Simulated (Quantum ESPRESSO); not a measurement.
```yaml
crystal:
  lattice:
    - [0.00000, 5.20123, 5.20123]
    - [5.20123, 0.00000, 5.20123]
    - [5.20123, 5.20123, 0.00000]
  atoms:
    - { symbol: K, position: [0.75000, 0.75000, 0.75000] }
    - { symbol: K, position: [0.25000, 0.25000, 0.25000] }
    - { symbol: Li, position: [0.50000, 0.50000, 0.50000] }
    - { symbol: Y, position: [0.00000, 0.00000, 0.00000] }
    - { symbol: Cl, position: [0.74701, 0.25299, 0.25299] }
    - { symbol: Cl, position: [0.25299, 0.74701, 0.74701] }
    - { symbol: Cl, position: [0.25299, 0.74701, 0.25299] }
    - { symbol: Cl, position: [0.74701, 0.25299, 0.74701] }
    - { symbol: Cl, position: [0.25299, 0.25299, 0.74701] }
    - { symbol: Cl, position: [0.74701, 0.74701, 0.25299] }
```
The cell comes from the Materials Project (a computed structure). It is K2LiYCl6 in Fm-3m; whether this form has been observed was not checked. Stability against distortions was not tested. The run has no spin polarisation.

A lattice sum over point charges, one formal value an element (K +1, Li +1, Y +3, Cl -1), with no Sternheimer factor, costs far less than a self-consistent run. Taken along the main axis of each site's self-consistent tensor, it gives:

| site | V along that axis, point charges (a.u.) |
|---|---|
| Cl (atoms 5, 6, 7, 8, 9, 10) | 0.044 |

**Question.** How do the values of the PAW reconstruction of the field gradient on a scalar-relativistic PBE ground state (a modified build of Quantum ESPRESSO, JTH datasets) compare?

**Answer.** 
| site | Vzz, PAW (a.u.) | PAW over point charges |
|---|---|---|
| Cl | 0.426 | 9.7 |
  Cores are frozen. Against all-electron runs on small test molecules, this scheme's |Vzz| missed by −3 to −9 % on Cl.
